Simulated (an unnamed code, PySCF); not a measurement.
This PySCF input computes a BLYP/def2-TZVPD energy:

```python
from pyscf import gto, scf, dft

mol = gto.M(
    atom='''
    N    -0.00000000   -0.00000000   -1.72022924
    C    -0.00000000   -0.00000000   -0.58190494
    C     0.00000000    0.00000000    0.78307236
    N     0.00000000    0.00000000    1.93863969
    H    -0.00000000   -0.00000000   -2.73587765
    ''',
    basis='def2-tzvpd',
    charge=1,
    spin=0,
    verbose=4,
)

mf = dft.RKS(mol, xc='blyp').density_fit(auxbasis='def2-universal-jkfit')
mf.grids.level = 3
mf.conv_tol = 1e-9
mf.max_cycle = 100
mf.max_memory = 1500
mf.kernel()
if not mf.converged:
    mf = mf.newton()
    mf.kernel(mf.make_rdm1())
mf.analyze()
```

Write an input for the same energy in the unnamed code and say what it gives.


Input for the unnamed code:
```yaml
crystal:
  periodic: [false, false, false]
  atoms:
    - {symbol: N, position_ang: [-0.00000000, -0.00000000, -1.72022924]}
    - {symbol: C, position_ang: [-0.00000000, -0.00000000, -0.58190494]}
    - {symbol: C, position_ang: [0.00000000, 0.00000000, 0.78307236]}
    - {symbol: N, position_ang: [0.00000000, 0.00000000, 1.93863969]}
    - {symbol: H, position_ang: [-0.00000000, -0.00000000, -2.73587765]}
basis:
  gaussian:
    orbitals: def2-TZVPD
hamiltonian:
  xc: {name: BLYP}
total_charge: 1
output: {forces: true}
```
It gives -185.96197 Eh, and PySCF -185.96200 Eh, a difference of 0.03 mEh, from the treatment of integrals and grids.

It need not be the lowest isomer of its formula.
